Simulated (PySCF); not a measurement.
Gas-phase reaction: 2 AlHCl2 + Al2O + O3 ⇌ 4 AlOCl + H2

Method: PySCF energies plus ideal-gas RRHO corrections (1 bar). † marks an energy on the PBE0/def2-TZVP geometry and frequencies; other levels use their own. 6-31G* has spherical d functions here. All species are closed-shell singlets. B3LYP is the form with VWN-RPA correlation. AlHCl2: computed as isolated molecules; such fragments, hydroxides, amides, oligomers or adducts are transient or little studied in the gas. Strong static correlation: O3.

```tsv
level	ΔH°(298 K), kJ
B3LYP/6-31G*	-127
BLYP/def2-TZVP†	-236
M06-2X/def2-TZVP†	___
PBE0/def2-SVP†	-82
r2SCAN/def2-TZVP†	___
ωB97M-V/def2-TZVP†	-179
ωB97X-V/def2-TZVP†	___
```

Complete the blanks.


- M06-2X/def2-TZVP†, ΔH°(298 K), kJ: -194
- r2SCAN/def2-TZVP†, ΔH°(298 K), kJ: -219
- ωB97X-V/def2-TZVP†, ΔH°(298 K), kJ: -163
